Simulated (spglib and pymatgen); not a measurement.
Space group Ibam (No. 72); a = 9.8330 Å, b = 12.4580 Å, c = 5.7511 Å, α = β = γ = 90.00°

```
atom  site  symmetry       x       y       z
----  ----  --------  ------  ------  ------
Er      8j       ..m  0.2683  0.1378  0.0000
Ge      4b       222  0.0000  0.5000  0.2500
Ge      8g       .2.  0.0000  0.2079  0.2500
Ge      8j       ..m  0.3251  0.4113  0.0000
Ru      4a       222  0.0000  0.0000  0.2500
Ru      8j       ..m  0.0926  0.3527  0.0000
```

### Question
How many optical modes are there at Γ, of which symmetry, and which show in IR and Raman spectra?

### Answer
Point group mmm, 20 atoms in the primitive cell, 60 modes. Γ = 7Ag + 10B1g + 6B2g + 7B3g + 4Au + 7B1u + 9B2u + 10B3u. Acoustic: B1u + B2u + B3u. IR active: 6B1u + 8B2u + 9B3u. Raman active: 7Ag + 10B1g + 6B2g + 7B3g. Silent: 4Au. (Labels as in phonopy's character tables, standard setting.)

The structure is the DFT-relaxed one (GGA, GGA+U or r2SCAN) of Materials Project entry mp-1188138. By spglib and pymatgen, symprec 0.01 Å.
